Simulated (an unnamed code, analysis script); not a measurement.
**MnAu4: spin spirals and exchange**

Does a spiral lie below the collinear start of MnAu4, and how stiff are the moments?

Program: the unnamed code. Level of theory: PBE, PAW set soft_1. Results are calculated unless marked as measured.

Report form: the programs' logs are mostly left out.

## Step 1: Starting point

The structure is tetragonal, space group I4/m (No. 87). Conventional cell: a = 6.531 Å, b = 6.531 Å, c = 4.002 Å, α = 90.00°, β = 90.00°, γ = 90.00°. Nearest to Mn lie 12 Au at 2.86 to 2.93 Å. Au has 9 Au at 2.85 to 2.98 Å and 3 Mn at 2.86 to 2.93 Å nearest. Farther neighbours are not listed.

The cell comes from the Materials Project, a database of computed structures, and the real compound, where it exists, may take another one.

## Step 2: Starting state

First a free collinear run, to see which state the typed moments lead to.

Input file input.yaml:

```yaml
crystal:
  lattice:
    - [-3.2652766479, 3.2652766479, 2.0010586799]
    - [3.2652766479, -3.2652766479, 2.0010586799]
    - [3.2652766479, 3.2652766479, -2.0010586799]
  atoms:
    - { symbol: Mn, position: [0.0, 0.0, 0.0], spin: 3.5 }
    - { symbol: Au, position: [0.60154496, 0.79538826, 0.39693323] }
    - { symbol: Au, position: [0.79538826, 0.39845504, 0.1938433] }
    - { symbol: Au, position: [0.20461174, 0.60154496, 0.8061567] }
    - { symbol: Au, position: [0.39845504, 0.20461174, 0.60306677] }
magnetization:
  spin_polarized: true
kpoints:
  mp_grid: { grid: [8, 8, 8] }
hamiltonian:
  xc: pbe
  pseudopotentials: { kind: paw, paw: { folder: soft_1 } }
scf:
  occupations: { method: fermi_dirac, width: 0.05 }
  max_iter: 120
  convergence: { dr2_threshold: 1.0e-08 }
  lower_state_search: "off"
output:
  write_density: true
  write_potential: true
  elf: true
  volumetric_format: npy
```

Command:

```sh
> dft run input.yaml --threads 2 --pin off --max-ram 5632MiB --backend cpu --events-out ev --progress --plain --runs-dir out
```

Run time: 36 s. Hardware: 2 threads of Arm Neoverse V2, shared host; peak memory 0.68 GiB; 69 s of CPU time.

Spin moment in the atom's sphere by atom:

```csv
atom,spin moment in the atom's sphere (μB)
Mn1,4.02
Au2,0.03
Au3,0.03
Au4,0.03
Au5,0.03
```

Tables count atoms from 1; parts of the log count from 0.

The run ends ferromagnetic, with a net moment of 4.16 μB a cell. With one Mn atom carrying the moment, parallel order of its images is forced by the cell, not found.

Spin density in the ab plane of the conventional cell at fractional z = 0.000, with atoms of Mn and Au within 0.2 Å of it.

Values in e/Å³, 10 rows by 16 columns, each cell a mean:
```
3.0 1.0 0.1 0.0 0.0 0.0 0.0 0.0 0.0 0.0 0.0 0.0 0.0 0.1 0.5 2.2
0.1 0.1 0.0 0.0 0.0 0.0 0.0 0.0 0.0 0.0 0.0 0.0 0.0 0.0 0.1 0.1
0.0 0.0 0.0 0.0 0.0 0.0 0.0 0.0 0.0 0.0 0.0 0.0 0.0 0.0 0.0 0.0
0.0 0.0 0.0 0.0 0.0 0.0 0.0 0.0 0.0 0.0 0.0 0.0 0.0 0.0 0.0 0.0
0.0 0.0 0.0 0.0 0.0 0.0 0.0 0.0 0.0 0.0 0.0 0.0 0.0 0.0 0.0 0.0
0.0 0.0 0.0 0.0 0.0 0.0 0.0 0.0 0.0 0.0 0.0 0.0 0.0 0.0 0.0 0.0
0.0 0.0 0.0 0.0 0.0 0.0 0.0 0.0 0.0 0.0 0.0 0.0 0.0 0.0 0.0 0.0
0.0 0.0 0.0 0.0 0.0 0.0 0.0 0.0 0.0 0.0 0.0 0.0 0.0 0.0 0.0 0.0
0.3 0.2 0.0 0.0 0.0 0.0 0.0 0.0 0.0 0.0 0.0 0.0 0.0 0.0 0.1 0.3
4.7 1.4 0.2 0.0 0.0 0.0 0.0 0.0 0.0 0.0 0.0 0.0 0.0 0.1 0.6 3.3
```
Columns run along a (6.5 Å), rows up along b (6.5 Å), edges of the conventional cell, whose origin can differ from the input's. Atoms in or near the plane, at fractional coordinates: Mn at (0.00, 0.00), Au at (0.80, 0.40), Au at (0.40, 0.20), Au at (0.60, 0.80), Au at (0.20, 0.60).

Valence density in the ab plane of the conventional cell at fractional z = 0.000, with atoms of Mn and Au within 0.2 Å of it. It is the smooth field of the valence electrons, not physical close to the nuclei.

Values in e/Å³, 10 rows by 16 columns, each cell a mean:
```
11  3  0  0  0  0  0  0  1  2  1  1  0  0  1  8
 0  0  0  0  0  0  0  1  5 11  9  3  1  0  0  0
 0  0  1  2  1  0  0  1  4  9  8  3  0  0  0  0
 0  2  8 12  7  2  0  0  1  1  1  0  0  0  0  0
 0  1  6  9  5  1  0  0  0  0  0  1  2  2  1  0
 0  0  1  1  1  0  0  0  0  0  1  5 11 10  4  1
 0  0  0  0  0  1  2  2  0  0  1  4  9  8  3  1
 0  0  0  0  2  7 12  8  2  0  0  0  1  1  0  0
 1  0  0  0  1  5  8  6  2  0  0  0  0  0  0  1
17  5  0  0  0  0  1  1  0  0  0  0  0  0  2 12
```
Columns run along a (6.5 Å), rows up along b (6.5 Å), edges of the conventional cell, whose origin can differ from the input's. Atoms in or near the plane, at fractional coordinates: Mn at (0.00, 0.00), Au at (0.80, 0.40), Au at (0.40, 0.20), Au at (0.60, 0.80), Au at (0.20, 0.60).

ELF in the ab plane of the conventional cell at fractional z = 0.000, with atoms of Mn and Au within 0.2 Å of it. It is the smooth field of the valence electrons, not physical close to the nuclei.

Ten even steps from '0' (0.13) to '9' (0.77), each cell a mean:
```
851000001122210037
420000002455431013
000100013577542100
012211013699642100
123442113577531000
135664211355321000
146885311222110000
146885311111112210
135664210001245431
112332110012467642
001111111112579752
000012333112468652
000014565311345531
000135797421123321
000135797420011110
200124665410000001
641022443210000025
962011111100000048
```
Columns run along a (6.5 Å), rows up along b (6.5 Å), edges of the conventional cell, whose origin can differ from the input's. Atoms in or near the plane, at fractional coordinates: Mn at (0.00, 0.00), Au at (0.80, 0.40), Au at (0.40, 0.20), Au at (0.60, 0.80), Au at (0.20, 0.60).

## Step 3: The same state on a denser mesh

Levels at the Fermi energy are partly filled, so moments and energy differences can hang on the k-mesh, and the state is solved again on a denser one.

input.yaml, the sections that differ from step 2:

```yaml
crystal:
  lattice:
    - [-3.2652766479, 3.2652766479, 2.0010586799]
    - [3.2652766479, -3.2652766479, 2.0010586799]
    - [3.2652766479, 3.2652766479, -2.0010586799]
  atoms:
    - { symbol: Mn, position: [0.0, 0.0, 0.0], spin: 4.02 }
    - { symbol: Au, position: [0.60154496, 0.79538826, 0.39693323] }
    - { symbol: Au, position: [0.79538826, 0.39845504, 0.1938433] }
    - { symbol: Au, position: [0.20461174, 0.60154496, 0.8061567] }
    - { symbol: Au, position: [0.39845504, 0.20461174, 0.60306677] }
kpoints:
  mp_grid: { grid: [11, 11, 11] }
basis:
  ecutwfc: 420.0
checkpoint:
  read: start
  write: ck
  compress: false
  write_wavefunctions: false
  write_every: 100000
# magnetization, hamiltonian, scf: as in step 2
# output: removed
```

Command:

```sh
> dft run input.yaml --threads 4 --pin off --max-ram 11264MiB --backend cpu --events-out ev --progress --plain --runs-dir out
```

The job ended after 18 s (4 threads; peak memory 1.2 GiB; 70 s of CPU time).

Spin moment in the atom's sphere by atom:

```csv
atom,spin moment in the atom's sphere (μB)
Mn1,4.01
Au2,0.03
Au3,0.03
Au4,0.03
Au5,0.03
```

The run ends ferromagnetic, with a net moment of 4.13 μB a cell, against 4.16 μB on the first mesh.

Each spiral starts from these moments, tilted 90° from the rotation axis z (a flat spiral); sizes are free, while the program holds flat spirals in their plane. Spin–orbit coupling is switched off, so the energy does not depend on how the axis lies in the crystal. The folder named start holds the saved collinear state, from which each run begins.

The runs on spinors take the mesh 12×12×12.

## Step 4: q = (0, 0, 0)

The reference is the same input at q = 0, so that basis and exchange-correlation form match those at other q. Every q is chosen so that q/2 is a mesh vector: every spiral then samples the k-points of q = 0, and much mesh noise cancels.

input.yaml, the sections that differ from step 3:

```yaml
crystal:
  lattice:
    - [-3.2652766479, 3.2652766479, 2.0010586799]
    - [3.2652766479, -3.2652766479, 2.0010586799]
    - [3.2652766479, 3.2652766479, -2.0010586799]
  atoms:
    - { symbol: Mn, position: [0.0, 0.0, 0.0], spin: 4.01, spin_axis: [1.0, 0.0, 0.0] }
    - { symbol: Au, position: [0.60154496, 0.79538826, 0.39693323] }
    - { symbol: Au, position: [0.79538826, 0.39845504, 0.1938433] }
    - { symbol: Au, position: [0.20461174, 0.60154496, 0.8061567] }
    - { symbol: Au, position: [0.39845504, 0.20461174, 0.60306677] }
kpoints:
  mp_grid: { grid: [12, 12, 12] }
magnetization:
  noncollinear: true
  spin_spiral: { q: [0.0, 0.0, 0.0] }
checkpoint:
  read: start
# hamiltonian, scf, basis: as in step 3
```

Command:

```sh
> dft run input.yaml --threads 2 --pin off --max-ram 5632MiB --backend cpu --events-out ev --progress --plain --runs-dir out
```

Elapsed: 4.6 min, on 2 threads; peak memory 3 GiB; 9.2 min of CPU time.

The largest moment is 4.01 μB, against 4.01 μB in the collinear run.

## Step 5: q = (-0.5, 0.5, 0)

Only q changes. The cell stays that of the crystal, since the generalised Bloch theorem carries the rotation from cell to cell.

Changes to input.yaml since step 4:

```diff
@@ -25,3 +25,3 @@
   noncollinear: true
-  spin_spiral: { q: [0.0, 0.0, 0.0] }
+  spin_spiral: { q: [-0.5, 0.5, 0.0] }
 checkpoint:
```

Elapsed: 12 min, on 2 threads; peak memory 5.2 GiB.

The energy of the cell lies 79.2 meV above that at q = 0, and the largest moment is 4.06 μB against 4.01 μB.

## Step 6: q = (-0.5, 0.5, 0.333)

Changes to input.yaml since step 5:

```diff
@@ -25,3 +25,3 @@
   noncollinear: true
-  spin_spiral: { q: [-0.5, 0.5, 0.0] }
+  spin_spiral: { q: [-0.5, 0.5, 0.33333333] }
 checkpoint:
```

Elapsed: 13 min, on 2 threads; peak memory 5.2 GiB; 25 min of CPU time.

The energy of the cell lies 86.0 meV above that at q = 0, and the largest moment is 4.07 μB against 4.01 μB.

## Step 7: q = (-0.333, 0.333, 0)

Changes to input.yaml since step 6:

```diff
@@ -25,3 +25,3 @@
   noncollinear: true
-  spin_spiral: { q: [-0.5, 0.5, 0.33333333] }
+  spin_spiral: { q: [-0.33333333, 0.33333333, 0.0] }
 checkpoint:
```

Run time: 12 min. Hardware: 2 threads; peak memory 5.1 GiB; 24 min of CPU time.

The energy of the cell lies 57.1 meV above that at q = 0, and the largest moment is 4.05 μB against 4.01 μB.

## Step 8: q = (-0.167, 0.167, 0.167)

Changes to input.yaml since step 7:

```diff
@@ -25,3 +25,3 @@
   noncollinear: true
-  spin_spiral: { q: [-0.33333333, 0.33333333, 0.0] }
+  spin_spiral: { q: [-0.16666667, 0.16666667, 0.16666667] }
 checkpoint:
```

It took 11 min on 2 threads; peak memory 5.1 GiB; 23 min of CPU time.

The energy of the cell lies 25.8 meV above that at q = 0, and the largest moment is 4.03 μB against 4.01 μB.

4 more runs differ from these in the same keys alone and are tabled below.

## Step 9: Side runs that gave no result

| changed | outcome |
| --- | --- |
| hamiltonian.hubbard | refused or stopped by the program |

## Step 10: Analysis

```csv
q (reciprocal lattice),path length (1/Å),E(q) − E(0) (meV a magnetic atom),|m| Mn no. 1 (μB)
"(0, 0, 0)",0.000,0.00,4.01
"(-0.333, 0.333, 0)",0.454,57.13,4.05
"(-0.5, 0.5, 0)",0.680,79.16,4.06
"(-0.5, 0.5, 0.333)",1.134,85.95,4.07
"(-0.5, 0.5, 0.5)",1.361,90.25,4.08
"(-0.333, 0.333, 0.333)",1.681,74.90,4.06
"(-0.167, 0.167, 0.167)",2.002,25.78,4.03
"(0, 0, 0)",2.323,0.00,4.01
"(-0.167, -0.167, 0.167)",2.846,86.76,4.05
"(-0.333, -0.333, 0.333)",3.369,94.68,4.07
```

With one magnetic atom a cell, ħω(q) = 4 [E(q) − E(0)] / (M sin²θ) gives frozen-magnon energies, M being the cell's moment at q = 0.

## Step 11: Outcome

| Property | Result |
| --- | --- |
| highest frozen magnon on the path | 91.6 meV |
| lowest point of the path | q = 0 |
| highest point | 94.7 meV a magnetic atom |

What this shows: No spiral that was run lies below the ferromagnetic state at q = 0, and winding the moments costs up to 94.7 meV a magnetic atom. The moments change by at most 2 % from their size at q = 0, so they are nearly rigid. No spin model is given, since a fit of a few shells misses single points by over 4 % of their range. The 9 spiral runs took 1.5 h of wall time, added up. Energies are free energies at a smearing of 0.05 eV, and with partly filled levels differences shift, at times strongly, as the smearing goes to zero. In doubt: the program's search for lower states was switched off, so a lower magnetic state than those reached may exist.

[Logs and program files are shortened in this print: banners, set-up blocks, solver, clock and traceback lines can be left out without a mark of their own.]

[Logs are printed without paths, hosts, clocks, repeated set-up lines and the standing remarks that a program may print on its own settings, such as how far it seeks lower states.]

[Hosts, paths, dates, database ids (printed as entryN), source tags and the programs' standing remarks are cut or masked in the printed files.]
